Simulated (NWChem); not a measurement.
Species: C₃H₅ClO; SMILES C=C(Cl)OC

```xyz
10

C     -1.6495    -0.8020    -0.2099
C     -0.5345    -0.2104     0.2125
Cl     0.9306    -1.1705     0.5508
O     -0.4422     1.1005     0.4936
C      0.5885     1.8465    -0.1668
H     -2.5223    -0.1934    -0.4190
H     -1.7121    -1.8759    -0.3245
H      0.4554     2.8804     0.1541
H      0.4787     1.7754    -1.2554
H      1.5803     1.4903     0.1288
```
Atoms are numbered in this order, from 1.

Program: NWChem. All runs use the structure optimised with B3LYP/6-31G* (spherical d). Level: M05-2X/def2-SVP with SMD (1 M gas to 1 M solution), gas-phase geometry.

For solvent water:

```yaml
solvation free energy (kcal/mol): -0.2
cavity-dispersion-structure term (kcal/mol): 4.3
```

Q: What are these values for solvent 1-octanol?

A: The solvation free energy (kcal/mol) is -2.5 and the cavity-dispersion-structure term (kcal/mol) is 1.4.
